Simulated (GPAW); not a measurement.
# Al2Se2 monolayer: simulated STM images

What would a tunnelling microscope show on Al2Se2 monolayer?

Main program and level: GPAW 26.7.0; GPAW, PAW setups; layer in a repeated cell with vacuum, relaxation of atoms and in-plane cell, in the first sound run; inputs show where later runs differ.

Report form: the programs' logs are mostly left out.

**1. Starting point**

The cell holds 4 atoms: 2 Se and 2 Al. Cell: a = 3.806 Å, b = 3.806 Å, c = 22.540 Å, α = 90.0°, β = 90.0°, γ = 120.0°. Vacuum lies along c.

**2. Relaxing the atoms**

The atoms are relaxed first, since the surface dipole, and with it the work function, follows the positions of the outer layers.

The input, run.py:

```python
import json
import numpy as np
from ase import Atoms
from ase.filters import FrechetCellFilter
from ase.optimize import BFGS
from gpaw import GPAW, PW

slab = Atoms(
    ['Se', 'Al', 'Al', 'Se'],
    positions=[
        [-0.00000, 2.19763, 9.00000],
        [0.00000, 0.00000, 10.06021],
        [0.00000, 0.00000, 12.48021],
        [-0.00000, 2.19763, 13.54041]],
    cell=[[3.8064, 0.0, 0.0], [-1.9032, 3.29644, 0.0], [0.0, 0.0, 22.5404]],
    pbc=[True, True, True])

slab.calc = GPAW(mode=PW(600), xc='PBE', kpts={'size': (9, 9, 1), 'gamma': True},
                 occupations={'name': 'fermi-dirac', 'width': 0.05}, nbands='200%',
                 convergence={'density': 1e-05}, maxiter=200,
                 symmetry={'tolerance': 1e-3}, txt='slab.txt')
result = {}
# The in-plane cell is free; stress needs a cell that repeats along all three vectors
path = []
opt = BFGS(FrechetCellFilter(slab, mask=[1, 1, 0, 0, 0, 1]), maxstep=0.2)
opt.attach(lambda: path.append((slab.get_potential_energy(), slab.positions.tolist(), slab.get_forces().tolist())))
result['relaxed'] = bool(opt.run(fmax=0.02, steps=45))
result['path'] = path
result['cell'] = slab.cell.tolist()
print('in-plane lattice', slab.cell.cellpar().round(4)[[0, 1, 5]])
energy = slab.get_potential_energy()
fermi = slab.calc.get_fermi_level()
v = slab.calc.get_electrostatic_potential().mean((0, 1)) - fermi
n = slab.calc.get_pseudo_density().mean((0, 1))
L = slab.cell[2, 2]
z = np.arange(len(v)) * L / len(v)
low, high = slab.positions[:, 2].min(), slab.positions[:, 2].max()
below, above = np.interp([low - 6.8, high + 6.8], z, v)
slopes = [np.interp(x, z, np.gradient(v, z)) for x in (low - 6.8, high + 6.8)]
eps = np.array([[slab.calc.get_eigenvalues(k, s) for k in range(len(slab.calc.get_ibz_k_points()))]
                for s in range(slab.calc.get_number_of_spins())]) - fermi
top, bottom = eps[eps < 0].max(), eps[eps > 0].min()
dipole = slab.get_dipole_moment()[2]
print(f'energy {energy:.4f} eV, Fermi level {fermi:.4f} eV, dipole {dipole:.5f} e A')
print(f'potential 6.8 A off the faces, from the Fermi level: lower {below:.4f} eV, upper {above:.4f} eV')
print(f'slope of the potential there: lower {slopes[0]:.5f}, upper {slopes[1]:.5f} eV/A')
print(f'nearest levels on the mesh: {top:.4f} and {bottom:.4f} eV')
print('magnetic moment', round(slab.get_magnetic_moment(), 3))
result.update(energy=energy, fermi=fermi, dipole=dipole, below=below, above=above, slopes=slopes, edges=[top, bottom],
              z=z.tolist(), v=v.tolist(), n=n.tolist(), positions=slab.positions.tolist(),
              forces=slab.get_forces(apply_constraint=False).tolist(), moments=slab.get_magnetic_moments().tolist())
json.dump(result, open('result.json', 'w'))
```

On the command line:

```bash
$ OMP_NUM_THREADS=1 OPENBLAS_NUM_THREADS=1 python run.py
```

Elapsed: 8.2 min, on 1 thread of Arm Neoverse V1, shared host; peak memory 0.39 GiB.

Numbers from this step:

```yaml
dipole_along_the_normal: 2.97e-4 e·Å
levels_nearest_the_fermi_level_on_the_mesh: -1.041, 0.9984 eV from the Fermi level
```

Electrostatic potential energy of an electron (without an applied field's), less the Fermi level, planar mean against z:

| z (Å) | electrostatic potential energy of an electron (without an applied field's), less the Fermi level, planar mean (eV) |
| --- | --- |
| 0 | 4.80 |
| 1 | 4.80 |
| 2 | 4.80 |
| 3 | 4.80 |
| 4 | 4.80 |
| 5 | 4.80 |
| 6 | 4.79 |
| 7 | 4.60 |
| 8 | 0.932 |
| 9 | -14.5 |
| 10 | -8.77 |
| 11 | 1.51 |
| 12 | -2.52 |
| 13 | -7.79 |
| 14 | -10.7 |
| 15 | 3.79 |
| 16 | 4.74 |
| 17 | 4.79 |
| 18 | 4.80 |
| 19 | 4.80 |
| 20 | 4.80 |
| 21 | 4.80 |
| 22 | 4.80 |

The pseudo valence density, planar mean oscillates, so the rows of the table below give means over windows of 0.7 Å about each position, cut where the curve ends. Its maxima inside the range that stand out by 2 % of the span (Å: e/Å³): 8.45: 0.309, 9.16: 0.374, 13.38: 0.374, 14.09: 0.309. Its minima: 8.80: 0.191, 11.27: 0.0947, 13.74: 0.191.

Table of pseudo valence density, planar mean by z; means over each step:

| z (Å) | pseudo valence density, planar mean (e/Å³) |
| --- | --- |
| 4.55 | 9.5e-6 |
| 5.25 | 7.1e-5 |
| 5.95 | 5.4e-4 |
| 6.65 | 0.00428 |
| 7.35 | 0.0342 |
| 8.05 | 0.189 |
| 8.75 | 0.262 |
| 9.45 | 0.311 |
| 10.15 | 0.129 |
| 10.85 | 0.101 |
| 11.55 | 0.0985 |
| 12.25 | 0.116 |
| 12.95 | 0.274 |
| 13.65 | 0.276 |
| 14.35 | 0.227 |
| 15.05 | 0.0512 |
| 15.75 | 0.00658 |
| 16.45 | 8.2e-4 |
| 17.15 | 1.1e-4 |
| 17.85 | 1.4e-5 |

The relaxation lowered the energy of the cell by 0.171 eV (energies extrapolated to zero smearing; the optimiser's log prints free energies). The largest force left on a free atom is 0.017 eV/Å.

**3. Plane waves, PBE**

The work function is the vacuum plateau of the electrostatic potential less the Fermi level; a dipole layer lets the two faces have plateaus of their own.

This step: GPAW, PAW setups; slab in vacuum (GPAW 26.7.0).

The cell differs from the one that the last finished run ended in (c 22.540 → 22.918 Å).

The input, run.py:

```python
import json
import numpy as np
from ase import Atoms
from ase.dft.stm import STM
from gpaw import GPAW, PW

slab = Atoms(
    ['Se', 'Al', 'Al', 'Se'],
    positions=[
        [0.00000, 2.18037, 9.00000],
        [-0.00000, 0.00000, 10.16727],
        [-0.00000, -0.00000, 12.75082],
        [0.00000, 2.18037, 13.91808]],
    cell=[[3.77651, 0.0, 0.0], [-1.88825, 3.27055, 0.0], [0.0, 0.0, 22.9181]],
    pbc=[True, True, False])

slab.calc = GPAW(mode=PW(400), xc='PBE', kpts={'size': (9, 9, 1), 'gamma': True},
                 occupations={'name': 'fermi-dirac', 'width': 0.05}, nbands='200%',
                 convergence={'density': 1e-05}, maxiter=200,
                 poissonsolver={'dipolelayer': 'xy'},
                 symmetry={'tolerance': 1e-3}, txt='slab.txt')
result = {}
energy = slab.get_potential_energy()
fermi = slab.calc.get_fermi_level()
v = slab.calc.get_electrostatic_potential().mean((0, 1)) - fermi
n = slab.calc.get_pseudo_density().mean((0, 1))
L = slab.cell[2, 2]
z = np.arange(len(v)) * L / len(v)
low, high = slab.positions[:, 2].min(), slab.positions[:, 2].max()
below, above = np.interp([low - 6.8, high + 6.8], z, v)
slopes = [np.interp(x, z, np.gradient(v, z)) for x in (low - 6.8, high + 6.8)]
eps = np.array([[slab.calc.get_eigenvalues(k, s) for k in range(len(slab.calc.get_ibz_k_points()))]
                for s in range(slab.calc.get_number_of_spins())]) - fermi
top, bottom = eps[eps < 0].max(), eps[eps > 0].min()
dipole = slab.get_dipole_moment()[2]
print(f'energy {energy:.4f} eV, Fermi level {fermi:.4f} eV, dipole {dipole:.5f} e A')
print(f'potential 6.8 A off the faces, from the Fermi level: lower {below:.4f} eV, upper {above:.4f} eV')
print(f'slope of the potential there: lower {slopes[0]:.5f}, upper {slopes[1]:.5f} eV/A')
print(f'nearest levels on the mesh: {top:.4f} and {bottom:.4f} eV')
print('magnetic moment', round(slab.get_magnetic_moment(), 3))
result.update(energy=energy, fermi=fermi, dipole=dipole, below=below, above=above, slopes=slopes, edges=[top, bottom],
              z=z.tolist(), v=v.tolist(), n=n.tolist(), positions=slab.positions.tolist(),
              forces=slab.get_forces(apply_constraint=False).tolist(), moments=slab.get_magnetic_moments().tolist())

# Images need the states of the whole zone, up to time reversal
slab.calc = slab.calc.fixed_density(symmetry={'point_group': False}, txt='states.txt', nbands='290%',
                                    convergence={'bands': 'CBM+1.3'})
stm = STM(slab)
result['stm'] = []
for bias in [-1.0, 1.0]:
    height = high + 3.0
    current = stm.get_averaged_current(bias, height)
    x, y, h = stm.scan(bias, current)
    i, f = divmod(height / L * stm.ldos.shape[2], 1)
    I = abs((1 - f) * stm.ldos[:, :, int(i)] + f * stm.ldos[:, :, int(i) + 1])
    print(f'bias {bias} V: mean current at 3.0 A {current:.4e}, corrugation {np.ptp(h):.4f} A')
    result['stm'].append(dict(bias=bias, current=current, h=(h - high).tolist(), I=I.tolist()))
json.dump(result, open('result.json', 'w'))
```

The job ended after 89 s (1 thread; peak memory 0.37 GiB).

Numbers from this step:

- dipole along the normal: -2.39e-5 e·Å
- levels nearest the Fermi level on the mesh: -1.037, 1.003 eV from the Fermi level
- upper work function: 4.805 eV
- lower work function: 4.802 eV
- upper ionisation energy: 5.841 eV

Electrostatic potential energy of an electron (without an applied field's), less the Fermi level, planar mean against z:

z (Å), electrostatic potential energy of an electron (without an applied field's), less the Fermi level, planar mean (eV) and a bar from the least value:
```
        0        4.8 ##############################
        1        4.8 ##############################
        2        4.8 ##############################
        3        4.8 ##############################
        4        4.8 ##############################
        5        4.8 ##############################
        6        4.8 ##############################
        7        4.7 ##############################
        8        2.6 ###########################
        9      -16.0 
       10       -8.7 ###########
       11        0.3 ########################
       12       -0.4 ######################
       13       -8.4 ###########
       14      -15.3 #
       15        3.0 ###########################
       16        4.7 ##############################
       17        4.8 ##############################
       18        4.8 ##############################
       19        4.8 ##############################
       20        4.8 ##############################
       21        4.8 ##############################
       22        4.8 ##############################
```

The pseudo valence density, planar mean by z:

z (Å), pseudo valence density, planar mean (e/Å³) and a bar from the least value:
```
     0.00      0.000 
     0.64      0.000 
     1.27      0.000 
     1.91      0.000 
     2.55      0.000 
     2.97      0.000 
     3.61      0.000 
     4.24      0.000 
     4.88      0.000 
     5.52      0.000 
     6.15      0.000 
     6.79      0.003 
     7.43      0.020 ##
     8.06      0.122 ##########
     8.49      0.286 #######################
     9.12      0.246 ####################
     9.76      0.290 #######################
    10.40      0.111 #########
    11.03      0.100 ########
    11.67      0.096 ########
    12.31      0.111 #########
    12.94      0.198 ################
    13.58      0.371 ##############################
    14.22      0.299 ########################
    14.64      0.201 ################
    15.28      0.037 ###
    15.92      0.006 
    16.55      0.001 
    17.19      0.000 
    17.83      0.000 
    18.46      0.000 
    19.10      0.000 
    19.73      0.000 
    20.16      0.000 
    20.80      0.000 
    21.43      0.000 
    22.07      0.000 
    22.71      0.000
```

The layer is gapped, so the Fermi level lies somewhere inside the gap, set by smearing and numerics, and these work functions are no property of the material; the band edges below the vacuum level are. The potential is flat to 1.8e-5 eV/Å where it is read, so the vacuum is wide enough. At -1 and 1 V the search found no usable constant-current contour near the set height, since the window lies inside the gap and carries no current, so the printed corrugation is no image; it is left out.

**4. A changed run**

One more run, with changed settings.

run.py: that of step 3 with these lines changed.

```diff
@@ -3,3 +3,2 @@
 from ase import Atoms
-from ase.dft.stm import STM
 from gpaw import GPAW, PW
@@ -16,5 +15,5 @@
 
-slab.calc = GPAW(mode=PW(400), xc='PBE', kpts={'size': (9, 9, 1), 'gamma': True},
+slab.calc = GPAW(mode=PW(400), xc='pbe96', kpts={'size': (9, 9, 1), 'gamma': True},
                  occupations={'name': 'fermi-dirac', 'width': 0.05}, nbands='200%',
-                 convergence={'density': 1e-05}, maxiter=200,
+                 convergence={'density': 1e-05}, maxiter=100,
                  poissonsolver={'dipolelayer': 'xy'},
@@ -43,16 +42,2 @@
               forces=slab.get_forces(apply_constraint=False).tolist(), moments=slab.get_magnetic_moments().tolist())
-
-# Images need the states of the whole zone, up to time reversal
-slab.calc = slab.calc.fixed_density(symmetry={'point_group': False}, txt='states.txt', nbands='290%',
-                                    convergence={'bands': 'CBM+1.3'})
-stm = STM(slab)
-result['stm'] = []
-for bias in [-1.0, 1.0]:
-    height = high + 3.0
-    current = stm.get_averaged_current(bias, height)
-    x, y, h = stm.scan(bias, current)
-    i, f = divmod(height / L * stm.ldos.shape[2], 1)
-    I = abs((1 - f) * stm.ldos[:, :, int(i)] + f * stm.ldos[:, :, int(i) + 1])
-    print(f'bias {bias} V: mean current at 3.0 A {current:.4e}, corrugation {np.ptp(h):.4f} A')
-    result['stm'].append(dict(bias=bias, current=current, h=(h - high).tolist(), I=I.tolist()))
 json.dump(result, open('result.json', 'w'))
```

Run time: 0.76 s. Hardware: 1 thread; peak memory 0.1 GiB.

The run ended with an error.

The program's message: “NameError: Unknown functional: pbe96.”

The change that led to it: xc = "pbe96".

**5. Outcome**

```
work function, both faces (Fermi level placed in the gap by the smearing)        : 4.80 eV
ionisation energy from the upper face (highest filled level on the mesh)         : 5.84 eV
electron affinity from the upper face (lowest empty Kohn-Sham level on the mesh) : 3.80 eV
dipole along the normal                                                          : -2.4e-5 e Å, near the numerical noise
```

What this shows: With plane waves and PBE the ionisation energy from the upper face is 5.84 eV and the Kohn-Sham electron affinity 3.80 eV. The levels nearest the Fermi level on the mesh lie 2.04 eV apart, so the slab is gapped there: the smearing puts the Fermi level inside the gap, and from either face the ionisation energy is the work function plus 1.0 eV. Both are Kohn-Sham levels on the mesh, and semilocal gaps are too small, so the affinity tends to come out too large and the ionisation energy too small. The layer's cell and atoms come from the relaxation; spin-orbit coupling and temperature are left out.

[Logs are printed without paths, hosts, clocks, repeated set-up lines and the standing remarks that a program may print on its own settings, such as how far it seeks lower states.]

[Hosts, paths, dates, database ids (printed as entryN), source tags and the programs' standing remarks are cut or masked in the printed files.]
